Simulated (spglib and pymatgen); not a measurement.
Film: ScAgSe2, P-3m1 (No. 164), a = b = 3.9056 Å, c = 6.6104 Å, α = β = 90.00°, γ = 120.00°.

Substrate: Pt, Fm-3m (No. 225), a = b = c = 3.9432 Å, α = β = γ = 90.00°; face (001).

**Question.** Find a small coincidence cell for low-index faces of ScAgSe2 on Pt (001), and its misfit.

**Answer.** Several could match; the one computed here: lattice matching after Zur and McGill, cells up to 250 Å², about 3 % in length and 1 % in angle, strain as put on the film; geometry alone, chemistry at the interface ignored.

```tsv
film face	film meshes	substrate meshes	area (Å²)	side 1 (Å)	side 2 (Å)	angle (°)	strain 1 (%)	strain 2 (%)
(001)	3	5	38.9	3.94	10.05	78.7	+1.0	-2.7
(100)	3	10	77.7	3.94	19.72	90.0	+1.0	-0.6
(110)	none	–	–	–	–	–	–	–
(012)	3	14	108.8	3.94	27.60	90.0	+1.0	-2.7
```

Pt: The structure is the DFT-relaxed one (GGA, GGA+U or r2SCAN) of Materials Project entry mp-126.

The structure is the DFT-relaxed one (GGA, GGA+U or r2SCAN) of Materials Project entry mp-12908. (spglib and pymatgen; tolerance 0.01 Å.)
